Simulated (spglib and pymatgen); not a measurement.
Space group Fddd, origin choice 1 (No. 70); a = 8.3174 Å, b = 14.7743 Å, c = 18.7098 Å, α = 90.00°, β = 90.00°, γ = 90.00°

```json
[
 {"atom": "K", "site": "16g", "symmetry": "..2", "x": "0.0000", "y": "0.0000", "z": "0.3746"},
 {"atom": "K", "site": "16g", "symmetry": "..2", "x": "0.0000", "y": "0.0000", "z": "0.1367"},
 {"atom": "P", "site": "32h", "symmetry": "1", "x": "0.0256", "y": "0.1772", "z": "0.2520"},
 {"atom": "P", "site": "16f", "symmetry": ".2.", "x": "0.0000", "y": "0.1451", "z": "0.0000"}
]
```

Describe the stacking of atomic layers parallel to (001) and the surface mesh of an ideal cut.

Surface mesh 8.317 Å × 8.477 Å, angle 119.4°, area 61.44 Å². The stacking repeats (up to a lateral shift) every 9.355 Å. Layers (atoms within 0.1 Å grouped), per mesh:

| layer | height (Å) | atoms | gap to next (Å) |
|---|---|---|---|
| 1 | 0.04 | P6 | 2.12 |
| 2 | 2.16 | K | 0.22 |
| 3 | 2.38 | K2 | 0.22 |
| 4 | 2.60 | K | 2.12 |
| 5 | 4.72 | P6 | 2.12 |
| 6 | 6.84 | K | 0.22 |
| 7 | 7.05 | K2 | 0.22 |
| 8 | 7.27 | K | 2.12 |

The structure is the DFT-relaxed one (GGA, GGA+U or r2SCAN) of Materials Project entry mp-569857. (spglib and pymatgen; tolerance 0.01 Å.)
